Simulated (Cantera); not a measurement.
What does this Cantera script print?

```python
import numpy as np
import cantera as ct

gas_names = """
    SO3 SF4 O2 O3
""".split()
cond_names = """
    KF(s) KF(L) K2S(1) K2S(2) K2S(3) K2S(L) S(cr1) S(cr2) S(L) K(cr) K(L) K2O(s)
""".split()


# ... load() reads the species with a 1 bar reference pressure and builds the phases ...
species = {s.name: s for s in load("nasa_gas.yaml", gas_names) + load("nasa_condensed.yaml", cond_names)}
# Each term lists the table entries of one substance; the one whose range holds T is used.
reactions = {
    '8 KF + 6 SO3(g) = 4 K2S + 2 SF4(g) + 9 O2(g)':
        [(-8, ['KF(s)', 'KF(L)']), (-6, ['SO3']), (4, ['K2S(1)', 'K2S(2)', 'K2S(3)', 'K2S(L)']), (2, ['SF4']), (9, ['O2'])],
    'S + 2 K = K2S':
        [(-1, ['S(cr1)', 'S(cr2)', 'S(L)']), (-2, ['K(cr)', 'K(L)']), (1, ['K2S(1)', 'K2S(2)', 'K2S(3)', 'K2S(L)'])],
    'O3(g) + 6 K = 3 K2O':
        [(-1, ['O3']), (-6, ['K(cr)', 'K(L)']), (3, ['K2O(s)'])],
}


def pick(names, T):
    return next(species[n] for n in names if species[n].thermo.min_temp <= T <= species[n].thermo.max_temp)


results = []
for label, terms in reactions.items():
    print(label)
    print("     T/K   dH/kJ  dS/(J/K)   dG/kJ   log10 K")
    for T in [300, 375, 525, 675, 825, 975]:
        used = [(nu, pick(names, T)) for nu, names in terms]
        dH = sum(nu * s.thermo.h(T) for nu, s in used) / 1e6
        dS = sum(nu * s.thermo.s(T) for nu, s in used) / 1e3
        dG = dH - T * dS / 1e3
        logK = -dG * 1e6 / (ct.gas_constant * T * np.log(10))
        results.append((label, T, dH, dS, dG, logK, [s.name for _, s in used]))
        print(f"{T:8g} {dH:8.1f} {dS:8.1f} {dG:8.1f} {logK:8.2f}")
```

Result:

```
8 KF + 6 SO3(g) = 4 K2S + 2 SF4(g) + 9 O2(g)
     T/K   dH/kJ  dS/(J/K)   dG/kJ   log10 K
     300   3890.9    833.8   3640.8  -633.90
     375   3891.6    835.9   3578.1  -498.39
     525   3890.4    833.5   3452.9  -343.53
     675   3887.3    828.3   3328.2  -257.55
     825   3881.2    820.1   3204.6  -202.89
     975   3885.1    824.1   3081.6  -165.09
S + 2 K = K2S
     T/K   dH/kJ  dS/(J/K)   dG/kJ   log10 K
     300   -376.6    -46.2   -362.7    63.15
     375   -382.5    -63.7   -358.6    49.95
     525   -387.4    -75.3   -347.9    34.61
     675   -389.4    -78.6   -336.3    26.03
     825   -390.2    -79.7   -324.4    20.54
     975   -388.1    -77.5   -312.6    16.75
O3(g) + 6 K = 3 K2O
     T/K   dH/kJ  dS/(J/K)   dG/kJ   log10 K
     300  -1231.2   -344.5  -1127.9   196.38
     375  -1242.8   -378.7  -1100.8   153.33
     525  -1235.8   -363.3  -1045.1   103.98
     675  -1226.6   -347.9   -991.8    76.75
     825  -1215.0   -332.5   -940.7    59.56
     975  -1201.0   -316.9   -892.0    47.79
```

Source: NASA polynomial tables (part measured, part estimated), evaluated in Cantera. Condensed species are held in their standard states even where they would react or evaporate.
